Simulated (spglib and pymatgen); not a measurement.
**Rb$_{3}$Mo$_{2}$Cl$_{9}$ structure problem**

The cell below is in an arbitrary setting: basis, origin, orientation and order of atoms are not standard.

```cif
data_Cl18Mo4Rb6
_chemical_formula_sum 'Cl18 Mo4 Rb6'
_space_group_name_H-M_alt 'P 1'
_space_group_IT_number 1
_cell_length_a 21.46822
_cell_length_b 18.92440
_cell_length_c 7.16768
_cell_angle_alpha 79.084
_cell_angle_beta 90.000
_cell_angle_gamma 160.863
loop_
_space_group_symop_operation_xyz
  'x, y, z'
loop_
_atom_site_label
_atom_site_type_symbol
_atom_site_fract_x
_atom_site_fract_y
_atom_site_fract_z
_atom_site_occupancy
Cl1 Cl 0.37525 0.04080 0.98340 1
Cl2 Cl 0.37525 0.04080 0.50655 1
Cl3 Cl 0.22402 0.38957 0.83217 1
Cl4 Cl 0.39274 0.40144 0.81471 1
Cl5 Cl 0.22402 0.38957 0.30901 1
Cl6 Cl 0.58470 0.93656 0.29710 1
Cl7 Cl 0.39274 0.40144 0.31459 1
Cl8 Cl 0.89282 0.40153 0.31455 1
Cl9 Cl 0.38716 0.23901 0.14587 1
Cl10 Cl 0.70086 0.86641 0.83217 1
Cl11 Cl 0.06155 0.41340 0.82025 1
Cl12 Cl 0.06155 0.41340 0.29710 1
Cl13 Cl 0.39270 0.90140 0.81467 1
Cl14 Cl 0.91032 0.76217 0.62271 1
Cl15 Cl 0.91032 0.76217 0.14587 1
Cl16 Cl 0.89840 0.56396 0.98340 1
Cl17 Cl 0.89282 0.40153 0.81467 1
Cl18 Cl 0.89286 0.90157 0.31459 1
Mo1 Mo 0.13799 0.72523 0.90276 1
Mo2 Mo 0.98091 0.41107 0.05984 1
Mo3 Mo 0.14758 0.07774 0.22651 1
Mo4 Mo 0.30466 0.39190 0.06943 1
Rb1 Rb 0.89278 0.90149 0.81463 1
Rb2 Rb 0.74125 0.93175 0.29950 1
Rb3 Rb 0.37765 0.20455 0.66310 1
Rb4 Rb 0.54432 0.87122 0.82977 1
Rb5 Rb 0.39278 0.90149 0.31463 1
Rb6 Rb 0.90792 0.59842 0.46617 1
```

Question: Determine the space group and list the independent atoms.

Answer: Hexagonal, point group 6/mmm, Pearson symbol hP28; the primitive cell holds 28 atoms. Sites, in one of the equivalent choices of origin:

Space group P6₃/mmc (No. 194); a = 7.1677 Å, b = 7.1677 Å, c = 17.5145 Å, α = 90.00°, β = 90.00°, γ = 120.00°

| atom | site | symmetry | x | y | z |
|---|---|---|---|---|---|
| Rb | 2b | -6m2 | 0.0000 | 0.0000 | 0.2500 |
| Rb | 4f | 3m. | 0.3333 | 0.6667 | 0.0682 |
| Mo | 4f | 3m. | 0.6667 | 0.3333 | 0.1715 |
| Cl | 12k | .m. | 0.3488 | 0.1744 | 0.0931 |
| Cl | 6h | mm2 | 0.5000 | 0.5000 | 0.2500 |

Structure: Materials Project mp-29458, relaxed with DFT. By spglib and pymatgen, symprec 0.01 Å.
